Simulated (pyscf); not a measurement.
PySCF, gas phase, ωB97X-D3(BJ)/def2-SVP geometries.

Question: PBE/def2-TZVP puts the barrier of `[F][Nb]([F])([F])([F])[F]` + `[CH3][Si]([CH3])([CH3])[Cl]` → `[F][Nb]([F])([F])([F])[Cl]` + `[CH3][Si]([CH3])([CH3])[F]` (four-centre exchange; singlet surface; F–Nb, Cl–Si broken, Cl–Nb, F–Si formed) at 14.4 kcal/mol and the reaction energy at -2.6 kcal/mol, from the separated reactants. What do B3LYP-D3(BJ)/def2-TZVP, PBE0-D3(BJ)/def2-TZVP, ωB97M-D3(BJ)/def2-TZVP give on the same structures?

Answer: B3LYP-D3(BJ): ΔE‡ = 9.2 kcal/mol, ΔE = -3.7 kcal/mol; PBE0-D3(BJ): ΔE‡ = 10.2 kcal/mol, ΔE = -2.3 kcal/mol; ωB97M-D3(BJ): ΔE‡ = 9.9 kcal/mol, ΔE = -1.9 kcal/mol. PBE's barrier lies over all of them, by 4.2 to 5.2 kcal/mol. Its reaction energy lies among theirs. On the reactant side the descent ends in an adduct with a Cl–Nb contact, 14.2 kcal/mol under the separated species and 20.4 kcal/mol under the saddle at ωB97X-D3(BJ)/def2-TZVP. On the product side the descent ends in an adduct with a F–Nb contact (not fully relaxed), 15.3 kcal/mol under the separated species and 24.3 kcal/mol under the saddle at ωB97X-D3(BJ)/def2-TZVP. What is counted as formed (Cl–Nb) is already present as a longer contact in the reactant adduct; forming that adduct is a step of its own. What is counted as broken (F–Nb) persists as a longer contact in the product adduct; parting that adduct is a step of its own. At ωB97X-D3(BJ)/def2-TZVP the barrier from the zero used here is 6.2 kcal/mol. One saddle was located; it need not be the lowest between these sides. Elements past Kr carry the def2 core potentials, without spin-orbit coupling.
